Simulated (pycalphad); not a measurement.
## Effect of Li content in Mg-Li-Al

Computed with pycalphad from the COST 507 light-alloy database (1999), at 1 atm. These are 1990s assessments: newer ones move some temperatures and phases. Amounts are mole fractions of atoms.

```json
[
 {"alloy": "Mg-7.15Li-13.08Al (at.%)", "liquidus (°C)": "558", "first solid": "hcp", "solidus (°C)": "388", "phases at 177 °C": "hcp 0.76, ALLI 0.14, ALMG_GAMMA 0.10"},
 {"alloy": "Mg-9.53Li-13.08Al (at.%)", "liquidus (°C)": "552", "first solid": "hcp", "solidus (°C)": "397", "phases at 177 °C": "hcp 0.77, ALLI 0.19, ALMG_GAMMA 0.04"},
 {"alloy": "Mg-14.29Li-13.08Al (at.%)", "liquidus (°C)": "538", "first solid": "hcp", "solidus (°C)": "414", "phases at 177 °C": "hcp 0.74, ALLI 0.26"}
]
```

Database names, with the compositions (at.%) that they take in these runs: ALLI: Al 48-51 Li 48-50 Mg 0-3; ALMG_GAMMA: Mg 59 Al 41.
